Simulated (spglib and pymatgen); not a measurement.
Space group Cmcm (No. 63); a = 4.270 Å, b = 14.976 Å, c = 14.771 Å, α = β = γ = 90.00°

```json
[
 {"atom": "Cs", "site": "4c", "symmetry": "m2m", "x": "0.0000", "y": "0.1061", "z": "0.7500"},
 {"atom": "Nd", "site": "8f", "symmetry": "m..", "x": "0.0000", "y": "0.6345", "z": "0.0616"},
 {"atom": "Cu", "site": "4c", "symmetry": "m2m", "x": "0.0000", "y": "0.1644", "z": "0.2500"},
 {"atom": "Se", "site": "8f", "symmetry": "m..", "x": "0.0000", "y": "0.2597", "z": "0.1110"},
 {"atom": "Se", "site": "4a", "symmetry": "2/m..", "x": "0.0000", "y": "0.0000", "z": "0.0000"},
 {"atom": "Se", "site": "4c", "symmetry": "m2m", "x": "0.0000", "y": "0.5772", "z": "0.2500"}
]
```

Q: How many optical modes are there at Γ, of which symmetry, and which show in IR and Raman spectra?

A: Point group mmm, 16 atoms in the primitive cell, 48 modes. Γ = 7Ag + 5B1g + 2B2g + 7B3g + 3Au + 9B1u + 9B2u + 6B3u. Acoustic: B1u + B2u + B3u. IR active: 8B1u + 8B2u + 5B3u. Raman active: 7Ag + 5B1g + 2B2g + 7B3g. Silent: 3Au. (Labels as in phonopy's character tables, standard setting.)

The structure is the DFT-relaxed one (GGA, GGA+U or r2SCAN) of Materials Project entry mp-862772. (spglib and pymatgen; tolerance 0.01 Å.)
